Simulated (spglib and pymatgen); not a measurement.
Simulated powder pattern, Cu Kα, λ = 1.54184 Å (kinematic, ideal powder, no thermal factors, no anomalous dispersion; the 14 strongest lines at most, above 1 %, up to 2θ = 90°):

| 2θ (°) | I/Imax (%) |
|---|---|
| 18.45 | 100 |
| 24.26 | 29 |
| 28.02 | 17 |
| 28.28 | 17 |
| 29.38 | 16 |
| 32.04 | 59 |
| 38.08 | 19 |
| 39.46 | 22 |
| 40.59 | 14 |
| 43.84 | 17 |
| 47.21 | 16 |
| 49.70 | 13 |
| 57.00 | 9.4 |
| 60.36 | 12 |

Problem. To which candidate does the pattern belong?
A. CuH4(OF)2, C2/m (No. 12), a = 6.8166 Å, b = 7.3377 Å, c = 3.3775 Å, α = γ = 90.00°, β = 110.86°
B. CuHOF, P2₁/c (No. 14), a = 5.0410 Å, b = 6.3473 Å, c = 5.2829 Å, α = γ = 90.00°, β = 113.56°
C. HgHOF, P2₁2₁2₁ (No. 19), a = 5.0132 Å, b = 6.2176 Å, c = 7.0221 Å, α = β = γ = 90.00°
D. KH4O2F, Pmc2₁ (No. 26), a = 4.1265 Å, b = 5.1936 Å, c = 8.8560 Å, α = β = γ = 90.00°

Solution. A, CuH4(OF)2, C2/m (No. 12), a = 6.8166 Å, b = 7.3377 Å, c = 3.3775 Å, α = γ = 90.00°, β = 110.86°

Other candidates: HgHOF, DFT-relaxed, Materials Project mp-23844; CuHOF, DFT-relaxed, Materials Project mp-24242; KH4O2F, DFT-relaxed, Materials Project mp-983327.

Coordinates from mp-632759 of the Materials Project (computed, not measured). Worked out with spglib and pymatgen to 0.01 Å.
